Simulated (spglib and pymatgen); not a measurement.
Simulated powder pattern, Cu Kα1, λ = 1.54056 Å (kinematic, ideal powder, no thermal factors, no anomalous dispersion; the 14 strongest lines at most, above 1 %, up to 2θ = 90°):

```
2θ (°)  I/Imax (%)
------  ----------
11.82           43
19.77           46
27.64          100
28.22           51
28.67           68
31.89           18
35.99           18
39.41           23
40.66           30
43.09           50
44.31           25
49.81           20
50.85           18
53.63           23
```

Question: Pick the candidate that matches the pattern.
(A) Ba2Mg3F10, C2/m (No. 12), a = 18.5041 Å, b = 5.9403 Å, c = 7.7946 Å, α = γ = 90.00°, β = 112.09°
(B) CsMgF3, Pm-3m (No. 221), a = b = c = 4.2523 Å, α = β = γ = 90.00°
(C) RbMgF3, P6₃/mmc (No. 194), a = b = 5.8223 Å, c = 14.1833 Å, α = β = 90.00°, γ = 120.00°
(D) EuMgF4, Cmcm (No. 63), a = 4.0850 Å, b = 14.9586 Å, c = 5.6079 Å, α = β = γ = 90.00°

Answer: D, EuMgF4, Cmcm (No. 63), a = 4.0850 Å, b = 14.9586 Å, c = 5.6079 Å, α = β = γ = 90.00°

Other candidates: CsMgF3, DFT-relaxed, Materials Project mp-8401; Ba2Mg3F10, DFT-relaxed, Materials Project mp-541162; RbMgF3, DFT-relaxed, Materials Project mp-541813.

Coordinates from mp-9539 of the Materials Project (computed, not measured). (spglib and pymatgen; tolerance 0.01 Å.)
